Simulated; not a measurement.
## CaSe2 (built on the sites of a database entry of BaO2): a soft mode frozen in

Which phase does CaSe2 (built on the sites of a database entry of BaO2) fall into along its unstable mode, and how much energy does it gain?

Main program and level: unnamed code; DFT PBE+D3(BJ), scalar-relativistic, plane waves, PAW.

Report form: the programs' logs are mostly left out.

The structure was built from a prototype and need not be the compound's stable phase.

## (1) Set-up

Symmetry: I4/mmm, No. 139, tetragonal system. Conventional cell: a = 3.904 Å, b = 3.904 Å, c = 9.908 Å, α = 90.00°, β = 90.00°, γ = 90.00°. Nearest to Ca lie 10 Se at 3.02 to 3.73 Å. Nearest to Se lie 1 Se at 2.46 Å and 5 Ca at 3.02 to 3.73 Å. Farther neighbours and most contacts between anions are not listed.

## (2) Phonons on a q mesh

The cell comes from relaxations at this level that are not shown. Stability and thermal properties need the whole zone. Linear response on a 2×2×2 q mesh gives force constants as far as a supercell of that size would.

File input.yaml:

```yaml
crystal:
  lattice:
    - [-1.9521082189, 1.9521082189, 4.9542337987]
    - [1.9521082189, -1.9521082189, 4.9542337987]
    - [1.9521082189, 1.9521082189, -4.9542337987]
  atoms:
    - { symbol: Ca, position: [0.0, 0.0, 0.0] }
    - { symbol: Se, position: [0.3759413487, 0.3759413487, 0.0] }
    - { symbol: Se, position: [0.6240586513, 0.6240586513, 0.0] }
kpoints:
  mp_grid: { grid: [12, 12, 12] }
hamiltonian:
  xc: pbe
  dispersion: d3bj
scf:
  occupations: { method: gaussian, width: 0.01 }
output:
  eigenvalues: true
phonons:
  method: dfpt
  qmesh: [2, 2, 2]
  temperatures: { t_max: 1000, t_step: 50 }
  qpath:
    path:
      - [[0.0, 0.0, 0.0], [0.0, 0.0, 0.5], [0.25, 0.25, 0.25], [0.0, 0.5, 0.0], [0.0, 0.0, 0.0], [0.5, 0.5, -0.5], [0.28881457, 0.71118543, -0.28881457]]
      - [[-0.28881457, 0.28881457, 0.28881457], [0.0, 0.0, 0.0]]
      - [[0.0, 0.0, 0.5], [-0.07762914, 0.07762914, 0.5]]
      - [[0.5, 0.5, -0.07762914], [0.5, 0.5, -0.5]]
    npoints: 10
```

Command:

```sh
$ dft run input.yaml --threads 4 --pin off --max-ram 7168MiB --backend cpu --events-out ev --progress --plain --runs-dir out
```

Elapsed: 22 min, on 4 threads of Arm Neoverse N1, shared host; peak memory 4.7 GiB.

This step gave:

| Item | Value |
| --- | --- |
| gap on the k-mesh | 0.1676 eV |
| volume per atom | 25.17 Å³ |
| sum-rule residual before enforcement | 7.80e-5 eV/Å² |
| lowest frequency on the path | -58.30 cm⁻¹ |
| point group | 4/mmm |
| highest frequency on the path or at a solved wavevector | 263.1 cm⁻¹ |
| highest optical mode at the zone centre (no LO-TO term) | 249.3 cm⁻¹ |
| lowest optical zone-centre mode | -18.37 cm⁻¹ |
| lowest mode on the q mesh (acoustic modes at Γ apart) | -58.3 cm⁻¹ |

Frequencies (cm⁻¹) solved at each irreducible wavevector; negative means imaginary. Frequencies by wavevector, by row:

| q in reciprocal lattice units | star | mode 1 | mode 2 | mode 3 | mode 4 | mode 5 | mode 6 | mode 7 | mode 8 | mode 9 |
| --- | --- | --- | --- | --- | --- | --- | --- | --- | --- | --- |
| 0 0 0 | 1 | -18.4 | -18.4 | 0 | 0 | 0 | 145.9 | 164.6 | 164.6 | 249.3 |
| 0 0 -0.5 | 2 | 56.8 | 86.8 | 89.3 | 98.9 | 100.6 | 107.8 | 190.4 | 192.9 | 240.9 |
| 0 -0.5 0 | 4 | -58.3 | 61.7 | 67.1 | 71.4 | 129.2 | 133.8 | 159.9 | 211.3 | 263.1 |
| -0.5 -0.5 -0.5 | 1 | -34.5 | -34.5 | 40.3 | 40.3 | 72.3 | 145.6 | 166.3 | 166.3 | 250.1 |

Interpolated from a 2×2×2 q mesh, rough between the solved points, with the LO-TO term (at Γ the limit along the path; where Γ stands inside the path, tables give the limit on arrival). Phonon branches along the path, in cm⁻¹:

| point | branch 1 | branch 2 | branch 3 | branch 4 | branch 5 | branch 6 | branch 7 | branch 8 | branch 9 |
| --- | --- | --- | --- | --- | --- | --- | --- | --- | --- |
| Γ | -18 | -18 | 0 | 0 | 0 | 146 | 165 | 213 | 249 |
| halfway | -30 | 63 | 73 | 74 | 105 | 128 | 190 | 192 | 251 |
| X | 57 | 87 | 89 | 99 | 101 | 108 | 190 | 193 | 241 |
| halfway | 58 | 85 | 86 | 98 | 104 | 108 | 191 | 193 | 241 |
| P | 59 | 83 | 83 | 98 | 107 | 107 | 192 | 192 | 241 |
| halfway | 59 | 66 | 73 | 83 | 108 | 125 | 179 | 202 | 250 |
| N | -58 | 62 | 67 | 71 | 129 | 134 | 160 | 211 | 263 |
| halfway | -46 | -19 | 46 | 76 | 96 | 136 | 164 | 211 | 254 |
| Γ | -18 | -18 | 0 | 0 | 0 | 147 | 165 | 208 | 249 |
| halfway | -47 | -47 | 46 | 46 | 51 | 159 | 166 | 166 | 250 |
| M | -34 | -34 | 40 | 40 | 72 | 146 | 166 | 166 | 250 |
| halfway | -9 | 33 | 62 | 72 | 78 | 135 | 163 | 190 | 251 |
| S | -54 | 63 | 65 | 76 | 123 | 135 | 160 | 209 | 260 |
| jump to S0 | -54 | 63 | 65 | 76 | 123 | 135 | 160 | 209 | 260 |
| halfway | -49 | -28 | 48 | 82 | 106 | 136 | 163 | 214 | 257 |
| Γ | -18 | -18 | 0 | 0 | 0 | 146 | 165 | 213 | 249 |
| jump to X | 57 | 87 | 89 | 99 | 101 | 108 | 190 | 193 | 241 |
| halfway | 58 | 86 | 91 | 93 | 105 | 107 | 190 | 193 | 241 |
| R | 59 | 85 | 86 | 94 | 104 | 109 | 189 | 194 | 242 |
| jump to G′ | 59 | 85 | 86 | 94 | 104 | 109 | 189 | 194 | 242 |
| halfway | 49 | 56 | 68 | 74 | 89 | 126 | 178 | 188 | 250 |
| M | -34 | -34 | 40 | 40 | 72 | 146 | 166 | 166 | 250 |

Symmetry leaves 4 wavevectors to solve. The lowest mode among them, the acoustic zeros apart, lies at q = (0, -0.5, 0) and is imaginary, 58.3i cm⁻¹, so the energy falls along it.

## (3) The mode frozen in, largest atomic shift 0 Å

The mode followed lies at q = (0, -0.5, 0) with frequency 58.3i cm⁻¹, the softest among the wavevectors solved. At small amplitude the distorted cell has space group no. 15 by a symmetry search on the positions. The undistorted cell that holds it gives the zero of energy on the same k mesh.

System of this step: CaSe2 (built on the sites of a database entry of BaO2). Symmetry: I4/mmm, No. 139, tetragonal system. Conventional cell: a = 3.904 Å, b = 3.904 Å, c = 9.908 Å, α = 90.00°, β = 90.00°, γ = 90.00°. Ca has 10 Se at 3.02 to 3.73 Å nearest. Se has 1 Se at 2.46 Å and 5 Ca at 3.02 to 3.73 Å nearest. Farther neighbours and most contacts between anions are not listed.

File input.yaml:

```yaml
crystal:
  lattice:
    - [0.0, 3.9042164378, 0.0]
    - [-1.9521082189, 1.9521082189, 4.9542337987]
    - [7.8084328756, 0.0, 0.0]
  atoms:
    - { symbol: Ca, position: [0.0, 0.0, 0.5] }
    - { symbol: Ca, position: [0.0, 0.0, 0.0] }
    - { symbol: Se, position: [0.6240586513, 0.7518826974, 0.1879706743] }
    - { symbol: Se, position: [0.6240586513, 0.7518826974, 0.6879706743] }
    - { symbol: Se, position: [0.3759413487, 0.2481173026, 0.3120293257] }
    - { symbol: Se, position: [0.3759413487, 0.2481173026, 0.8120293257] }
kpoints:
  mp_grid: { grid: [8, 8, 4] }
hamiltonian:
  xc: pbe
  dispersion: d3bj
scf:
  occupations: { method: gaussian, width: 0.01 }
output:
  forces: true
  stress: true
  eigenvalues: true
```

Run time: 18 s. Hardware: 4 threads; peak memory 0.73 GiB; 69 s of CPU time.

This step gave:

| Item | Value |
| --- | --- |
| pressure | 0.003147 GPa |
| gap on the k-mesh | 0.1837 eV |
| energy from the undistorted cell | 0 meV/atom |

The run ends at a pressure of 0.00 GPa, with forces up to 0.0031 eV/Å.

## (4) The mode frozen in, largest atomic shift 0.14 Å

The atoms are moved along the unstable eigenvector, the largest shift by 0.14 Å, with the cell fixed.

input.yaml, the sections that differ from step 3:

```yaml
crystal:
  lattice:
    - [0.0, 3.9042164378, 0.0]
    - [-1.9521082189, 1.9521082189, 4.9542337987]
    - [7.8084328756, 0.0, 0.0]
  atoms:
    - { symbol: Ca, position: [-0.0035664143, 0.0, 0.5] }
    - { symbol: Ca, position: [0.0035664143, 0.0, 0.0] }
    - { symbol: Se, position: [0.5881999836, 0.7518826974, 0.1879706743] }
    - { symbol: Se, position: [0.6599173191, 0.7518826974, 0.6879706743] }
    - { symbol: Se, position: [0.4118000164, 0.2481173026, 0.3120293257] }
    - { symbol: Se, position: [0.3400826809, 0.2481173026, 0.8120293257] }
# kpoints, hamiltonian, scf, output: as in step 3
```

Wall time 19 s (4 threads); peak memory 0.73 GiB; 72 s of CPU time.

Numbers from this step:

```yaml
pressure: 0.09246 GPa
gap_on_the_k_mesh: 0.2763 eV
energy_from_the_undistorted_cell: -3.64 meV/atom
```

The energy, extrapolated to zero smearing, is -3.64 meV/atom against the undistorted cell.

The run ends at a pressure of 0.09 GPa, with forces up to 0.098 eV/Å.

## (5) Energy along the mode, all amplitudes (two of the runs are shown above)

An imaginary frequency means negative curvature, so the energy should fall and then rise again as anharmonic terms take over.

This step gave:

| Property | Result |
| --- | --- |
| depth at the lowest point sampled | 3.64 meV/atom |
| largest atomic shift at that point | 0.14 Å |

The energy from the parent by largest atomic shift:

| largest atomic shift (Å) | energy from the parent (meV/atom) |
| --- | --- |
| 0.000 | 0 |
| 0.040 | -0.52 |
| 0.080 | -1.81 |
| 0.140 | -3.64 |
| 0.220 | -1.21 |
| 0.320 | 19.0 |

Displacement at unit largest shift by atom:

| atom | x (Å) | y (Å) | z (Å) | size |
| --- | --- | --- | --- | --- |
| Ca1 | 0.00 | -0.10 | 0.00 | 0.10 |
| Ca2 | 0.00 | 0.10 | 0.00 | 0.10 |
| Se3 | 0.00 | -1.00 | 0.00 | 1.00 |
| Se4 | 0.00 | 1.00 | 0.00 | 1.00 |
| Se5 | 0.00 | 1.00 | 0.00 | 1.00 |
| Se6 | 0.00 | -1.00 | 0.00 | 1.00 |

The lowest of the steps tried is at 0.14 Å, 3.64 meV/atom below the parent; the bottom of the well need not coincide with a step.

## (6) Relaxing from the distorted cell

Starting from the lowest point found, all atoms and the cell are let go, so that strain and other modes of the same symmetry can join in.

input.yaml, as its differences from that of step 4:

```diff
@@ -23 +23,6 @@
   eigenvalues: true
+relax:
+  adjacent_minimum: "off"
+  f_tol: 0.002
+  max_steps: 120
+  cell: { stress_tol: 0.03 }
```

The job ended after 7.8 min (4 threads; peak memory 0.78 GiB).

Step by step:

| step | energy less that of the first step (eV) | largest force component (eV/Å) | pressure (GPa) | volume (Å³) |
| --- | --- | --- | --- | --- |
| 1 | 0.0000 | 0.0940 | 0.09 | 151.03 |
| 2 | -0.0126 | 0.0857 | -0.22 | 151.73 |
| 3 | -0.0316 | 0.0940 | -0.09 | 151.37 |
| 4 | -0.0788 | 0.1926 | 0.03 | 150.90 |
| 5 | -0.1576 | 0.3266 | 0.34 | 149.74 |
| 6 | -0.1705 | 0.2314 | 0.80 | 147.49 |
| 7 | -0.3531 | 0.4292 | -0.75 | 148.08 |
| 8 | -0.3747 | 0.9305 | 2.37 | 145.89 |
| 9 | -0.4994 | 0.2968 | -0.72 | 148.00 |
| 10 | -0.5791 | 0.1411 | -0.38 | 149.71 |
| 11 | -0.6032 | 0.1136 | 0.30 | 147.71 |
| 12 | -0.6088 | 0.0318 | 0.04 | 148.71 |
| 13 | -0.6104 | 0.0191 | 0.02 | 148.91 |
| 14 | -0.6101 | 0.0312 | 0.11 | 148.65 |
| 15 | -0.6107 | 0.0012 | 0.00 | 148.87 |
| 16 | -0.6108 | 0.0016 | 0.00 | 148.92 |
| 17* | -0.6130 | 0.0019 | 0.04 | 148.92 |
| 18 | -0.6131 | 0.0027 | 0.01 | 149.06 |
| 19 | -0.6132 | 0.0054 | 0.01 | 149.08 |
| 20 | -0.6132 | 0.0033 | 0.00 | 149.13 |
| 21 | -0.6132 | 0.0007 | 0.00 | 149.10 |
| 22* | -0.6132 | 0.0007 | 0.00 | 149.10 |

Relaxation steps marked * repeat the geometry before them on a plane-wave basis chosen anew for their cell, so energy and pressure can jump there. Relaxation step 14 was tried and not accepted.

Forces are held to the 4 operations that the run works with; a distortion that breaks them can't arise in this run.

| cell as run | before | after | change |
| --- | --- | --- | --- |
| a (Å) | 3.904 | 4.474 | +14.6 % |
| b (Å) | 5.671 | 5.182 | -8.6 % |
| c (Å) | 7.808 | 8.248 | +5.6 % |
| α (°) | 110.13 | 116.96 | +6.2 % |
| γ (°) | 69.87 | 64.43 | -7.8 % |
| volume (Å³/atom) | 25.17 | 24.85 | -1.3 % |

The atoms that moved most (Å, as changes of fractional coordinates times the final cell):

| atom | dx | dy | dz | length |
| --- | --- | --- | --- | --- |
| Se4 | 0.347 | 0.352 | -0.263 | 0.560 |
| Se6 | -0.347 | -0.352 | 0.263 | 0.560 |
| Se3 | 0.347 | -0.352 | -0.263 | 0.560 |
| Se5 | -0.347 | 0.352 | 0.263 | 0.560 |
| Ca1 | 0.000 | -0.524 | 0.000 | 0.524 |
| Ca2 | 0.000 | 0.524 | 0.000 | 0.524 |

The relaxed structure:

```cif
data_structure
_symmetry_space_group_name_H-M 'P 1'
_symmetry_Int_Tables_number 1
_cell_length_a 4.4736
_cell_length_b 5.1817
_cell_length_c 8.2482
_cell_angle_alpha 116.960
_cell_angle_beta 90.000
_cell_angle_gamma 64.426
_cell_volume 149.10
loop_
_atom_site_label
_atom_site_type_symbol
_atom_site_fract_x
_atom_site_fract_y
_atom_site_fract_z
_atom_site_occupancy
Ca1 Ca 0.87926 0.00000 0.50000 1
Ca2 Ca 0.12074 0.00000 0.00000 1
Se3 Se 0.54081 0.68945 0.21320 1
Se4 Se 0.76974 0.68945 0.71320 1
Se5 Se 0.45919 0.31055 0.28680 1
Se6 Se 0.23026 0.31055 0.78680 1
```

Numbers from this step:

| Item | Value |
| --- | --- |
| pressure | -3.69e-4 GPa |
| gap on the k-mesh | 0.4285 eV |
| volume per atom | 24.85 Å³ |

The distorted start has space group C2/c; the relaxation ends in C2/c.

## (7) The new phase in its own primitive cell

The relaxed structure is symmetrised, reduced to its primitive cell and relaxed tightly, as its phonons need.

File input.yaml:

```yaml
crystal:
  lattice:
    - [4.6740474333, -2.2367797999, 0.0]
    - [4.6740474333, 2.2367797999, 0.0]
    - [-4.1455456074, 0.0, 7.1306862419]
  atoms:
    - { symbol: Ca, position: [0.8792586118, 0.1207413882, 0.25] }
    - { symbol: Ca, position: [0.1207413882, 0.8792586118, 0.75] }
    - { symbol: Se, position: [0.5408053183, 0.7697432069, 0.5367969756] }
    - { symbol: Se, position: [0.7697432069, 0.5408053183, 0.0367969756] }
    - { symbol: Se, position: [0.4591946817, 0.2302567931, 0.4632030244] }
    - { symbol: Se, position: [0.2302567931, 0.4591946817, 0.9632030244] }
kpoints:
  mp_grid: { grid: [8, 8, 6] }
hamiltonian:
  xc: pbe
  dispersion: d3bj
scf:
  occupations: { method: fixed }
output:
  forces: true
  stress: true
  eigenvalues: true
relax:
  adjacent_minimum: "off"
  f_tol: 0.001
  max_steps: 60
  cell: { stress_tol: 0.01 }
```

Wall time 50 s (4 threads); peak memory 0.91 GiB.

Little changed from the start: no atom moved by 0.005 Å and no cell edge by 0.1 %.

This step gave:

| Property | Result |
| --- | --- |
| pressure | -3.66e-4 GPa |
| direct gap on mesh | 0.4397 eV |

The largest force component left is 0.94 meV/Å and the pressure is 0.000 GPa, within the tolerances set. The cell now holds 24.85 Å³/atom.

## (8) Modes of the new phase, k-mesh 8×8×6, occupations fixed

A relaxed structure may still be a saddle point, so its zone-centre modes are computed. The response to a homogeneous field gives the Born charges and the dielectric tensor, and its change with displacement the Raman tensors.

input.yaml, as its differences from that of step 7:

```diff
@@ -20,9 +20,7 @@
 output:
-  forces: true
-  stress: true
   eigenvalues: true
-relax:
-  adjacent_minimum: "off"
-  f_tol: 0.001
-  max_steps: 60
-  cell: { stress_tol: 0.01 }
+phonons:
+  method: dfpt
+  dielectric: true
+  rigid_motions: translations
+  raman: true
```

Wall time 30 min (4 threads); peak memory 5.2 GiB.

The run was cut off at the time limit after its SCF cycle had converged; no result of it is taken.

The program's message: “Warning: RAYON”

## (9) Summary of results

```yaml
unstable_mode_of_the_parent: q = (0, -0.5, 0), 58i cm⁻¹
depth_at_the_lowest_point_sampled: 3.64 meV/atom
largest_atomic_shift_at_that_point: 0.14 Å
space_group_reached_within_0p01_a: C2/c
energy_gained_over_the_parent_first_relaxation_on_the_mesh_of_the_frozen_mode: 106 meV/atom
volume_per_atom_phase_reached: 24.9 Å³
gap_on_the_k_mesh_phase_reached: 0.429 eV
```

In words: Along this mode the structure falls into C2/c, 106 meV/atom below the parent. At the parent's cell the well is 3.64 meV/atom deep on the steps tried, with its lowest point at a shift of 0.14 Å. Relaxing atoms and cell changes the gain by +102.20 meV/atom against the lowest step (energies at zero smearing). Most of the total comes from this relaxation. The modes of the phase reached were not computed on this path. Of the 3 patterns followed to their end from this parent, this one reaches the lowest energy. Each path keeps the symmetry of its pattern, so a lower phase may lie along a pattern not tried. The q mesh stands for a supercell only 7.8 Å across, so branches between the solved wavevectors are rough. The program warns that the interpolation holds no quadrupole term, so branches close to Γ can be off in this crystal. In the phonons the program treats the change of the C6 weights of the dispersion term with coordination only in part. The starting cell was built on a prototype and not taken from a measurement, so the phase need not exist.

[Logs are printed without paths, hosts, clocks, repeated set-up lines and the standing remarks that a program may print on its own settings, such as how far it seeks lower states.]

[Hosts, paths, dates, database ids (printed as entryN), source tags and the programs' standing remarks are cut or masked in the printed files.]
